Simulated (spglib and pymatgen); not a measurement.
```cif
data_B24Lu8Ni84
_chemical_formula_sum 'Lu8 Ni84 B24'
_space_group_name_H-M_alt 'Fm-3m'
_space_group_IT_number 225
_space_group_name_Hall '-F 4 2 3'
_cell_length_a 10.61422
_cell_length_b 10.61422
_cell_length_c 10.61422
_cell_angle_alpha 90.000
_cell_angle_beta 90.000
_cell_angle_gamma 90.000
loop_
_atom_site_label
_atom_site_type_symbol
_atom_site_symmetry_multiplicity
_atom_site_Wyckoff_symbol
_atom_site_fract_x
_atom_site_fract_y
_atom_site_fract_z
_atom_site_occupancy
Lu1 Lu 8 c 0.25000 0.25000 0.25000 1
Ni1 Ni 4 a 0.00000 0.00000 0.00000 1
Ni2 Ni 32 f 0.38722 0.38722 0.38722 1
Ni3 Ni 48 h 0.00000 0.16858 0.16858 1
B1 B 24 e 0.00000 0.00000 0.27215 1
```

Q: Describe the stacking of atomic layers parallel to (110) and the surface mesh of an ideal cut.

A: Surface mesh 7.505 Å × 10.614 Å, angle 90.0°, area 79.66 Å². The stacking repeats (up to a lateral shift) every 3.753 Å. Layers (atoms within 0.1 Å grouped), per mesh:

| layer | height (Å) | atoms | gap to next (Å) |
|---|---|---|---|
| 1 | 0.03 | Ni5 | 0.44 |
| 2 | 0.48 | Ni2 B2 | 0.35 |
| 3 | 0.83 | B2 Ni2 | 0.44 |
| 4 | 1.27 | Ni5 | 1.26 |
| 5 | 2.53 | Ni7 B2 Lu2 | 1.26 |

Structure: Materials Project mp-1193129, relaxed with DFT. By spglib and pymatgen, symprec 0.01 Å.
